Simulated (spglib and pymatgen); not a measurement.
Space group Fd-3m, origin choice 1 (No. 227); a = 10.0557 Å, b = 10.0557 Å, c = 10.0557 Å, α = 90.00°, β = 90.00°, γ = 90.00°

```tsv
atom	site	symmetry	x	y	z
Sm	16d	.-3m	0.6250	0.6250	0.6250
Mn	16c	.-3m	0.1250	0.1250	0.1250
O	48f	2.mm	0.0000	0.0000	0.1999
O	8b	-43m	0.5000	0.5000	0.5000
```

**Question.** Treat the ions as point charges Sm +3, Mn +4, O -2: what are the Madelung potentials and the lattice sum per formula unit?

**Answer.** Ewald energy -446.66 eV per Sm2Mn2O7 (-43096 kJ/mol). Potentials: Sm (16d) -30.57 V, Mn (16c) -46.55 V, O (48f) 24.13 V, O (8b) 24.00 V (zero of potential: the cell average). This is the point-charge term alone, without repulsion, polarisation or covalency.

The structure is the DFT-relaxed one (GGA, GGA+U or r2SCAN) of Materials Project entry mp-756215. Worked out with spglib and pymatgen to 0.01 Å.
